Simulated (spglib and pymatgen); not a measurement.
Simulated powder pattern, Co Kα, λ = 1.79026 Å (kinematic, ideal powder, no thermal factors, no anomalous dispersion; the 14 strongest lines at most, above 1 %, up to 2θ = 90°):

```csv
2θ (°),I/Imax (%)
27.50,14
33.59,100
33.74,74
34.67,32
35.83,14
38.36,27
42.75,13
53.49,16
56.48,15
58.77,22
60.39,12
65.05,14
66.34,13
69.59,11
```

**Question.** Pick the candidate that matches the pattern.
A. SmSbO4, P2₁/c (No. 14), a = 7.6403 Å, b = 5.4494 Å, c = 7.5924 Å, α = γ = 90.00°, β = 99.68°
B. Sm3FeO6, Cmc2₁ (No. 36), a = 9.0676 Å, b = 11.3705 Å, c = 5.5505 Å, α = β = γ = 90.00°
C. SmFeO3, Pnma (No. 62), a = 5.6493 Å, b = 7.7157 Å, c = 5.3885 Å, α = β = γ = 90.00°
D. Sm3Sb4Au3, I-43d (No. 220), a = b = c = 10.0044 Å, α = β = γ = 90.00°

**Answer.** A, SmSbO4, P2₁/c (No. 14), a = 7.6403 Å, b = 5.4494 Å, c = 7.5924 Å, α = γ = 90.00°, β = 99.68°

Other candidates: SmFeO3, DFT-relaxed, Materials Project mp-20243; Sm3Sb4Au3, DFT-relaxed, Materials Project mp-979979; Sm3FeO6, DFT-relaxed, Materials Project mp-1105484.

Coordinates from mp-13196 of the Materials Project (computed, not measured). Analysis: spglib and pymatgen, 0.01 Å.
